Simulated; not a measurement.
# LaTlS2 (hypothetical, P6_3/mmc): lattice thermal conductivity

Wanted: κ(T), lifetimes and mean free paths for LaTlS2 (hypothetical). The crystal structure is hypothetical: it was made by swapping elements on a known structure type.

Main program and level: unnamed code; DFT LDA, scalar-relativistic, plane waves, PAW; PAW set soft_1.

### Step 1. The structure

Symmetry: P6_3/mmc, No. 194, hexagonal system. The conventional cell has a = 4.137 Å, b = 4.137 Å, c = 16.306 Å, α = 90.00°, β = 90.00°, γ = 120.00°. Nearest to La lie 6 S at 2.84 Å. Nearest to Tl lie 6 S at 3.48 Å. Nearest to S lie 3 La at 2.84 Å. Farther neighbours and most contacts between anions are not listed.

### Step 2. Probe on a coarse mesh

A cheap single point shows whether the cell is a metal or an insulator and how far it is from rest; that sets the k-mesh and the occupations of what follows.

Input file input.yaml:

```yaml
crystal:
  lattice:
    - [4.13663, 0.0, 0.0]
    - [-2.06831, 3.58242, 0.0]
    - [0.0, 0.0, 16.3059]
  atoms:
    - { symbol: La, position: [0.0, 0.0, 0.5] }
    - { symbol: La, position: [0.0, 0.0, 0.0] }
    - { symbol: Tl, position: [0.66666667, 0.33333333, 0.75] }
    - { symbol: Tl, position: [0.33333333, 0.66666667, 0.25] }
    - { symbol: S, position: [0.33333333, 0.66666667, 0.90533108] }
    - { symbol: S, position: [0.66666667, 0.33333333, 0.40533108] }
    - { symbol: S, position: [0.33333333, 0.66666667, 0.59466892] }
    - { symbol: S, position: [0.66666667, 0.33333333, 0.09466892] }
kpoints:
  mp_grid: { grid: [6, 6, 1] }
hamiltonian:
  xc: lda
  pseudopotentials: { kind: paw, paw: { folder: soft_1 }, xc_functional: pbe }
scf:
  occupations: { method: gaussian, width: 0.1 }
  lower_state_search: "off"
output:
  forces: true
  stress: true
  eigenvalues: true
```

On the command line:

```bash
$ dft run input.yaml --threads 18 --pin off --max-ram 92160MiB --backend cuda --events-out ev --progress --plain --runs-dir out --max-vram 78GiB
```

Numbers of over 12 decimals in the logs are rounded to 6 here.

The program printed:

```text
Engine: dft, aarch64-unknown-linux-gnu
Pseudopotentials: kind: paw
Pseudopotential: La, paw, valence charge 11, recommended cutoff 420 eV (normal), soft_1/La.paw
Pseudopotential: Tl, paw, valence charge 13, recommended cutoff 420 eV (normal), soft_1/Tl.paw
Pseudopotential: S, paw, valence charge 6, recommended cutoff 420 eV (normal), soft_1/S.paw
Functional definition: SPW92
  exchange = slater_x
  correlation = pw_c
device memory: the entry about to start is reckoned to put 9.1 GiB on a device that reports 139.8 GiB free (of which the cap on the GPU budget leaves the run 78.0 GiB)
GPU FFT provider: cuFFT
GPU libraries: cuBLAS 13.8.1, cuFFT 12.4.0, cuSOLVER 12.3.2
GPU matrix products: emulated (plane waves: as basis.precision tells), large ones in fixed point in workspaces of 1.00 GiB
Crystal: 8 atoms, lattice volume = 241.640 Å³
Basis set: ecut = 420 eV, 4651 PW (Γ)
Bands: 44, of which v1, the nominal top of the filled ones, is band 36 counted from 1 (35 counted from 0)
Symmetry: 24 space group operations
Space group: P63/mmc (ITA 194), of the structure as read, at distance tolerance 6.2e-5 Å
k-points: 7 of 36
Non-local potential: La, projectors of the file, l = 0: 3, l = 1: 2, l = 2: 2, l = 3: 3
Non-local potential: Tl, projectors of the file, l = 0: 2, l = 1: 2, l = 2: 2, l = 3: 1
Non-local potential: S, projectors of the file, l = 0: 2, l = 1: 2, l = 2: 1
PAW form: soft (Blöchl's): semilocal exchange-correlation on the pseudo side does not see the compensation charge
PAW frozen core: La, regenerated for the run's functional, and the local potential with it (the file was generated under x = pbe(κ = 0.804, μ = 0.219515), c = pbe(β = 0.066725))
PAW frozen core: Tl, regenerated for the run's functional, and the local potential with it (the file was generated under x = pbe(κ = 0.804, μ = 0.219515), c = pbe(β = 0.066725))
PAW frozen core: S, regenerated for the run's functional, and the local potential with it (the file was generated under x = pbe(κ = 0.804, μ = 0.219515), c = pbe(β = 0.066725))
PAW one-centre angular grid: La, 590 points (default); XC on 64 Gauss nodes
PAW one-centre angular grid: Tl, 590 points (default); XC on 64 Gauss nodes
PAW one-centre angular grid: S, 110 points (default); XC on 64 Gauss nodes
Initial density: superposition of atomic densities (chi_scale 0.1, normalization cell, long waves kept (reshape's long-wave potential 0.01 eV rms))
Initial wavefunctions: pseudopotential atomic-orbital guess
GPU buffer pool allocated for 108000 grid points (all kernels)
GPU transforms: local potential and band sums: pruned to the plane-wave sphere, on 27×27×120
Functional: x = slater, c = lda
SCF iter   1: F=—  HF=-37941.402581 eV  |F-HF|=—  |Δ(HF+E_count)|=         —  Δρ=3.64e-2  dr2=1.68e1  ethr=3.10e-3  ⟨swp⟩=6.1  Hψ=1246  notcnv=0
preconditioner: auto → Resta (q_TF=auto, 2.230 Å⁻¹)  ε∞=5.6  [insulator: Δε(μ)=1.624 eV  Ē_g=9.198 eV  σ=0.100 eV  W_gap=1.00  n_scr=52 (ndim 8)  ℏωp=19.7 eV  f_vac=0.000  D(μ)=0.00/eV (n_scr^D=0)  ε∞_Penn≈5.6]
SCF iter   2: F=—  HF=-37938.622139 eV  |F-HF|=—  |Δ(HF+E_count)|=    2.78e0  Δρ=1.51e-2  dr2=1.73e0  ethr=3.10e-3  ⟨swp⟩=9.9  Hψ=1503  notcnv=0  defer=18
SCF iter   3: F=—  HF=-37938.244232 eV  |F-HF|=—  |Δ(HF+E_count)|=   3.78e-1  Δρ=6.62e-3  dr2=2.81e-1  ethr=2.41e-3  ⟨swp⟩=5.1  Hψ=546  notcnv=0  defer=23
SCF iter   4: F=—  HF=-37938.190830 eV  |F-HF|=—  |Δ(HF+E_count)|=   5.34e-2  Δρ=2.33e-3  dr2=2.01e-2  ethr=3.91e-4  ⟨swp⟩=4.9  Hψ=488  notcnv=0  defer=23
SCF iter   5: F=—  HF=-37938.188537 eV  |F-HF|=—  |Δ(HF+E_count)|=   2.29e-3  Δρ=5.36e-4  dr2=1.42e-3  ethr=2.79e-5  ⟨swp⟩=2.7  Hψ=450  notcnv=0  defer=16
automatic band count: iteration 5 solves 43 bands in place of 44: the levels show a gap, and the empty bands left out lie too high to hold charge; the band table lists the bands solved (type scf.n_extra_bands for more)
SCF iter   6: F=—  HF=-37938.188655 eV  |F-HF|=—  |Δ(HF+E_count)|=   1.17e-4  Δρ=1.32e-4  dr2=7.42e-5  ethr=1.98e-6  ⟨swp⟩=2.0  Hψ=387  notcnv=0  defer=10
automatic band count: iteration 6 solves 42 bands in place of 43: the levels show a gap, and the empty bands left out lie too high to hold charge; the band table lists the bands solved (type scf.n_extra_bands for more)
SCF iter   7: F=—  HF=-37938.188722 eV  |F-HF|=—  |Δ(HF+E_count)|=   6.76e-5  Δρ=3.58e-5  dr2=4.23e-6  ethr=1.03e-7  ⟨swp⟩=2.0  Hψ=535  notcnv=0  defer=10
SCF iter   8: F=—  HF=-37938.188723 eV  |F-HF|=—  |Δ(HF+E_count)|=   8.30e-7  Δρ=1.24e-5  dr2=5.26e-7  ethr=5.88e-9  ⟨swp⟩=2.0  Hψ=446  notcnv=0  defer=10
SCF iter   9: F=-37938.188723 eV  HF=-37938.188723 eV  |F-HF|=9.34e-9  |Δ(HF+E_count)|=   5.45e-8  Δρ=2.45e-6  dr2=3.00e-8  ethr=1.39e-10  ⟨swp⟩=34.3  Hψ=2167  notcnv=0
SCF 1 converged in 9 iterations: F = -37938.188723 eV  dr2 = 3.00e-8
  greatest PAW one-centre occupation: 0.972 electrons in one spin orbital (limit 2), on the La atom at site 0 (counted from 0), in its partial waves of l = 0
SCF converged after 9 iterations
Free energy (F): -37938.188723 eV
Harris-Foulkes:  -37938.188723 eV  (|F-HF|=9.34e-9)
Internal energy: -37938.188723 eV  (E = F + TS)
E sigma→0 (E₀):  -37938.188723 eV
Fermi energy:    6.683047 eV
--- Per-component energies (eV) ---
  E_band       = -225.563319
  E_kinetic    = 1324.523019
  E_local      = -3317.829814  (includes V_loc(G=0)·N_el)
  E_nonlocal   = 964.946386
  E_hartree    = 1174.642987
  E_xc         = -1005.642202
  E_vxc        = -869.002275  (∫ρ·V_xc dr)
  E_paw        = -32570.898348  (= ΣΔE_a)
  E_vpaw       = -677.487028  (= ΣTr[D̂ρ^β])
  E_aug_tail   = -0.000081  (compensation charges beyond the density's cutoff)
  E_ewald      = -4508.904230
  E_core_change = 0.973561  (= ΣΔE_core)
  E_smearing   = -0.000000  (= −TS)
  E_closure    = 0.000000  (closes the sum)
  Σ components = -37938.188723   (vs F -37938.188723, Δ=0.00e0)
--- Forces (eV/Å), atoms counted from 1 ---
  atom   1  La    -0.00000000     0.00000000     0.00000000
  atom   2  La     0.00000000     0.00000000    -0.00000000
  atom   3  Tl     0.00000000     0.00000000     0.00000000
  atom   4  Tl     0.00000000    -0.00000000     0.00000000
  atom   5  S      0.00000000    -0.00000000    -0.50475666
  atom   6  S     -0.00000000     0.00000000    -0.50475666
  atom   7  S      0.00000000    -0.00000000     0.50475666
  atom   8  S     -0.00000000     0.00000000     0.50475666
  max |Σ_I F_I| component: 1.11e-16 eV/Å
--- Stress (GPa, compression-positive) ---
       -0.550311       0.000000       0.000000
        0.000000      -0.550311       0.000000
        0.000000       0.000000      -5.952712
  P = ⅓ Tr σ = -2.3511 GPa (-23.511 kbar)
--- Band table (eV; the first three rows and the last of 7) ---
  k-point 0: bands = [... 32 lower, 5.5330, 5.5614, 5.5614, 5.7789, 8.8721, 9.2754, 9.2829, 9.4245, ... 2 higher]
  k-point 1: bands = [... 32 lower, 5.2641, 5.3765, 5.4282, 5.6270, 8.7919, 8.8327, 9.2400, 9.3680, ... 2 higher]
  k-point 2: bands = [... 32 lower, 5.2597, 5.2661, 5.3459, 5.3520, 7.9666, 8.4143, 8.5068, 8.6077, ... 2 higher]
  k-point 6: bands = [... 32 lower, 4.7229, 4.7229, 4.8706, 5.2831, 7.6243, 7.9574, 8.4737, 8.4737, ... 2 higher]
```

Wall time 2.1 s (1 × NVIDIA GB200 with 18 threads of Arm Neoverse V2, shared host); peak memory 1.1 GiB; 5.5 s of CPU time.

A gap read on the k-mesh alone can miss the band edges.

Numbers from this step:

- pressure: -2.351 GPa
- gap on the k-mesh: 1.814 eV
- volume per atom: 30.20 Å³/atom

Force by atom:

```csv
atom,x (eV/Å),y (eV/Å),z (eV/Å),size
La1,0.000,0.000,0.000,0.000
La2,0.000,0.000,0.000,0.000
Tl3,0.000,0.000,0.000,0.000
Tl4,0.000,0.000,0.000,0.000
S5,0.000,0.000,-0.505,0.505
S6,0.000,0.000,-0.505,0.505
S7,0.000,0.000,0.505,0.505
S8,0.000,0.000,0.505,0.505
```

The start is under -2.4 GPa at this level and looks like an insulator or semiconductor on this mesh.

### Step 3. Finding the static equilibrium

The vibrations must be taken about the equilibrium of this functional, not about the starting cell, so the structure is relaxed.

Edit input.yaml of step 2 so:

```diff
@@ -15,3 +15,3 @@
 kpoints:
-  mp_grid: { grid: [6, 6, 1] }
+  mp_grid: { grid: [9, 9, 2] }
 hamiltonian:
@@ -20,3 +20,3 @@
 scf:
-  occupations: { method: gaussian, width: 0.1 }
+  occupations: { method: gaussian, width: 0.02 }
   lower_state_search: "off"
@@ -26 +26,6 @@
   eigenvalues: true
+relax:
+  adjacent_minimum: "off"
+  f_tol: 0.005
+  max_steps: 80
+  cell: { stress_tol: 0.05 }
```

The program printed:

```text
[...]
Crystal: 8 atoms, lattice volume = 241.640 Å³
Basis set: ecut = 420 eV, 4651 PW (Γ)
Bands: 44, of which v1, the nominal top of the filled ones, is band 36 counted from 1 (35 counted from 0)
Symmetry: 24 space group operations
[...]
k-points: 24 of 162
[...]
SCF iter   1: F=—  HF=-37941.403181 eV  |F-HF|=—  |Δ(HF+E_count)|=         —  Δρ=3.64e-2  dr2=1.68e1  ethr=3.10e-3  ⟨swp⟩=6.6  Hψ=4427  notcnv=0
[...]
SCF iter   2: F=—  HF=-37938.624742 eV  |F-HF|=—  |Δ(HF+E_count)|=    2.78e0  Δρ=1.51e-2  dr2=1.74e0  ethr=3.10e-3  ⟨swp⟩=10.3  Hψ=9350  notcnv=0  defer=94
[...]
SCF iter   9: F=-37938.193914 eV  HF=-37938.193914 eV  |F-HF|=7.68e-9  |Δ(HF+E_count)|=   5.45e-8  Δρ=1.84e-6  dr2=1.23e-8  ethr=1.39e-10  ⟨swp⟩=26.9  Hψ=7887  notcnv=0
SCF 1 converged in 9 iterations: F = -37938.193914 eV  dr2 = 1.23e-8
[...]
relax step   1: F+E_penalty+E_count = -37938.19391446 eV  Δ(F+E_penalty+E_count) = +0.000e0 eV  max|allowed force component| = 5.041e-1 eV/Å  Δτ_max = 0.0000 Å  P = -2.365 GPa  Ω = 241.640 Å³  (9 SCF iters, dr2 threshold 1.00e-7 eV, accepted)
[...]
Crystal: 8 atoms, lattice volume = 230.234 Å³
Basis set: ecut = 420 eV, 4431 PW (Γ)
[...]
iter 1 solved again at ethr=2.46e-5 eV; its pass at ethr=3.10e-3 eV (dr2=1.77e-2 eV) is discarded
[...]
SCF iter   2: F=—  HF=-37938.697131 eV  |F-HF|=—  |Δ(HF+E_count)|=   3.11e-3  Δρ=1.31e-3  dr2=3.67e-3  ethr=2.36e-5  ⟨swp⟩=4.0  Hψ=1649  notcnv=0
[...]
SCF 2 converged in 6 iterations: F = -37938.696921 eV  dr2 = 3.09e-7
[...]
SCF 3 converged in 6 iterations: F = -37938.932113 eV  dr2 = 3.70e-7
[...]
SCF 4 converged in 5 iterations: F = -37938.950593 eV  dr2 = 5.17e-7
[...]
SCF 5 converged in 5 iterations: F = -37938.955282 eV  dr2 = 8.84e-8
[...]
SCF 6 converged in 5 iterations: F = -37938.955535 eV  dr2 = 3.02e-9
[...]
SCF 7 converged in 5 iterations: F = -37938.953867 eV  dr2 = 2.59e-11
[...]
SCF converged after 5 iterations
Free energy (F): -37938.953867 eV
[...]
Internal energy: -37938.953867 eV  (E = F + TS)
E sigma→0 (E₀):  -37938.953867 eV
Fermi energy:    8.384496 eV
[...]
--- Forces (eV/Å), atoms counted from 1 ---
  atom   1  La     0.00000000     0.00000000    -0.00000000
  atom   2  La     0.00000000     0.00000000     0.00000000
  atom   3  Tl    -0.00000000     0.00000000     0.00000000
  atom   4  Tl     0.00000000    -0.00000000    -0.00000000
  atom   5  S      0.00000000    -0.00000000    -0.00047536
  atom   6  S     -0.00000000     0.00000000    -0.00047536
  atom   7  S      0.00000000    -0.00000000     0.00047536
  atom   8  S     -0.00000000     0.00000000     0.00047536
  max |Σ_I F_I| component: 4.63e-18 eV/Å
--- Stress (GPa, compression-positive) ---
        0.004226       0.000000      -0.000000
        0.000000       0.004226       0.000000
       -0.000000       0.000000       0.001267
  P = ⅓ Tr σ = 0.0032 GPa (0.032 kbar)
--- Band table (eV; the first three rows and the last of 24) ---
  k-point 0: bands = [... 32 lower, 6.4095, 6.5156, 6.5156, 7.5814, 10.2282, 10.3161, 10.3203, 10.3203, ... 4 higher]
  k-point 1: bands = [... 32 lower, 6.4627, 6.4627, 7.0065, 7.0065, 10.3181, 10.3181, 10.3680, 10.3680, ... 4 higher]
  k-point 2: bands = [... 32 lower, 6.3121, 6.4519, 6.7049, 7.3300, 9.9076, 10.0022, 10.3550, 10.4221, ... 4 higher]
  k-point 23: bands = [... 32 lower, 6.0336, 6.0336, 6.4423, 6.4423, 9.4223, 9.4223, 10.0567, 10.0567, ... 4 higher]
--- Relaxed structure (6 steps of the walk, 6 accepted, 1 SCFs on fresh bases) ---
  F+E_penalty+E_count = -37938.95386701 eV   max|allowed force component| = 4.754e-4 eV/Å   (the final SCF, on the basis selected at the relaxed cell)
  cell:  # Å, volume = 216.9170 Å³
    - [4.173321, -2.912358710918152e-6, 0.0]
    - [-2.086658, 3.614203, 0.0]
    - [0.0, 0.0, 14.381343]
  atoms:
    - { symbol: La, position: [0, 0, 0.5] }
    - { symbol: La, position: [0, 0, 0] }
    - { symbol: Tl, position: [0.666667, 0.333333, 0.75] }
    - { symbol: Tl, position: [0.333333, 0.666667, 0.25] }
    - { symbol: S, position: [0.333333, 0.666667, 0.894713] }
    - { symbol: S, position: [0.666667, 0.333333, 0.394713] }
    - { symbol: S, position: [0.333333, 0.666667, 0.605287] }
    - { symbol: S, position: [0.666667, 0.333333, 0.105287] }
```

Elapsed: 13 s, on 1 × NVIDIA GB200 with 18 threads; peak memory 1.2 GiB; 21 s of CPU time.

The steps of the relaxation:

```
step  energy less that of the first step (eV)  largest force component (eV/Å)  pressure (GPa)  volume (Å³)
   1                                   0.0000                          0.5041           -2.36       241.64
   2                                  -0.5030                          0.3036           -1.66       230.23
   3                                  -0.7382                          0.1325            0.35       216.87
   4                                  -0.7567                          0.1115           -0.48       218.01
   5                                  -0.7614                          0.0194            0.04       216.89
   6                                  -0.7616                          0.0006            0.01       216.92
   7                                  -0.7600                          0.0005            0.00       216.92
```

The log counts 1 steps on a newly chosen plane-wave basis, not all of them marked here; energy and pressure can jump at such steps.

The run keeps the 24 symmetry operations that it works with, so distortions that break them were not tested.

```
conventional cell, symmetrised  before   after   change
                         a (Å)   4.137   4.173   +0.9 %
                         b (Å)   4.137   4.173   +0.9 %
                         c (Å)  16.306  14.381  -11.8 %
              volume (Å³/atom)   30.20   27.11  -10.2 %
```

The atoms that moved most (Å, as changes of fractional coordinates times the final cell):

```
atom     dx     dy      dz  length
  S6  0.000  0.000  -0.153   0.153
  S8  0.000  0.000   0.153   0.153
  S7  0.000  0.000   0.153   0.153
  S5  0.000  0.000  -0.153   0.153
```

Numbers from this step:

```
pressure          : 0.003240 GPa
gap on the k-mesh : 1.606 eV
volume per atom   : 27.11 Å³/atom
```

The relaxation ends with a largest force component of 4.7e-4 eV/Å and a pressure of 0.00 GPa.

### Step 4. A second relaxation

The relaxation is run once more from where the first one ended, as the script does after a large change of volume or of the gap, with mesh and occupations reviewed.

input.yaml, the sections that differ from step 3:

```yaml
crystal:
  lattice:
    - [4.1733207197, -2.9124e-06, 0.0]
    - [-2.0866578377, 3.6142032176, 0.0]
    - [0.0, 0.0, 14.3813434849]
  atoms:
    - { symbol: La, position: [0.0, 0.0, 0.5] }
    - { symbol: La, position: [0.0, 0.0, 0.0] }
    - { symbol: Tl, position: [0.6666666667, 0.3333333333, 0.75] }
    - { symbol: Tl, position: [0.3333333333, 0.6666666667, 0.25] }
    - { symbol: S, position: [0.3333333333, 0.6666666667, 0.8947127123] }
    - { symbol: S, position: [0.6666666667, 0.3333333333, 0.3947127123] }
    - { symbol: S, position: [0.3333333333, 0.6666666667, 0.6052872877] }
    - { symbol: S, position: [0.6666666667, 0.3333333333, 0.1052872877] }
# kpoints, hamiltonian, scf, output, relax: as in step 3
```

The program printed:

```text
[...]
Crystal: 8 atoms, lattice volume = 216.917 Å³
Basis set: ecut = 420 eV, 4183 PW (Γ)
Bands: 44, of which v1, the nominal top of the filled ones, is band 36 counted from 1 (35 counted from 0)
Symmetry: 24 space group operations
[...]
k-points: 24 of 162
[...]
- [0.0, 0.0, 14.3813434849]
  atoms:
    - { symbol: La, position: [0.0, 0.0, 0.500000] }
    - { symbol: La, position: [0.0, 0.0, 0.0] }
    - { symbol: Tl, position: [0.666667, 0.333333, 0.750000] }
    - { symbol: Tl, position: [0.333333, 0.666667, 0.250000] }
    - { symbol: S, position: [0.333333, 0.666667, 0.894713] }
    - { symbol: S, position: [0.666667, 0.333333, 0.394713] }
    - { symbol: S, position: [0.333333, 0.666667, 0.605287] }
    - { symbol: S, position: [0.666667, 0.333333, 0.105287] }
[key lines of the parts left out:]
SCF converged after 5 iterations
Free energy (F): -37938.953867 eV
Fermi energy:    8.384496 eV
P = ⅓ Tr σ = 0.0032 GPa (0.032 kbar)
```

The job ended after 4 s (1 × NVIDIA GB200 with 18 threads; peak memory 1.1 GiB; 6.3 s of CPU time).

Little changed from the start: no atom moved by 0.005 Å and no cell edge by 0.1 %.

This step gave:

- pressure: 0.003237 GPa

### Step 5. Tight relaxation

The relaxation is repeated with tighter thresholds on force and stress, since phonons are sensitive to what is left; a change of mesh or smearing in the input moves the cell too.

Edit input.yaml of step 4 so:

```diff
@@ -20,3 +20,3 @@
 scf:
-  occupations: { method: gaussian, width: 0.02 }
+  occupations: { method: fixed }
   lower_state_search: "off"
@@ -28,4 +28,4 @@
   adjacent_minimum: "off"
-  f_tol: 0.005
-  max_steps: 80
-  cell: { stress_tol: 0.05 }
+  f_tol: 0.001
+  max_steps: 60
+  cell: { stress_tol: 0.01 }
```

The program printed:

```text
[...]
Crystal: 8 atoms, lattice volume = 216.917 Å³
Basis set: ecut = 420 eV, 4183 PW (Γ)
Bands: 44, of which v1, the nominal top of the filled ones, is band 36 counted from 1 (35 counted from 0)
Symmetry: 24 space group operations
[...]
k-points: 24 of 162
[...]
- [0.0, 0.0, 14.3813434849]
  atoms:
    - { symbol: La, position: [0.0, 0.0, 0.500000] }
    - { symbol: La, position: [0.0, 0.0, 0.0] }
    - { symbol: Tl, position: [0.666667, 0.333333, 0.750000] }
    - { symbol: Tl, position: [0.333333, 0.666667, 0.250000] }
    - { symbol: S, position: [0.333333, 0.666667, 0.894713] }
    - { symbol: S, position: [0.666667, 0.333333, 0.394713] }
    - { symbol: S, position: [0.333333, 0.666667, 0.605287] }
    - { symbol: S, position: [0.666667, 0.333333, 0.105287] }
[key lines of the parts left out:]
SCF converged after 6 iterations
Free energy (F): -37938.953867 eV
Fermi energy:    7.581410 eV
P = ⅓ Tr σ = 0.0032 GPa (0.032 kbar)
```

It took 4.1 s on 1 × NVIDIA GB200 with 18 threads; peak memory 1.1 GiB.

Little changed from the start: no atom moved by 0.005 Å and no cell edge by 0.1 %.

This step gave:

```
pressure : 0.003239 GPa
```

The residual pressure is 0.0032 GPa, small enough for phonons.

(Continued in part 2 of 3.)

[Logs are printed without paths, hosts, clocks, repeated set-up lines and the standing remarks that a program may print on its own settings, such as how far it seeks lower states.]

[Hosts, paths, dates, database ids (printed as entryN), source tags and the programs' standing remarks are cut or masked in the printed files.]

[A step with changed settings may run another functional than the one named; its input shows which.]

[Pressures of single members of a volume series are the stress at the run's cutoff; with an incomplete basis they can lie off −dE/dV of the same runs, and they are not shown converged.]
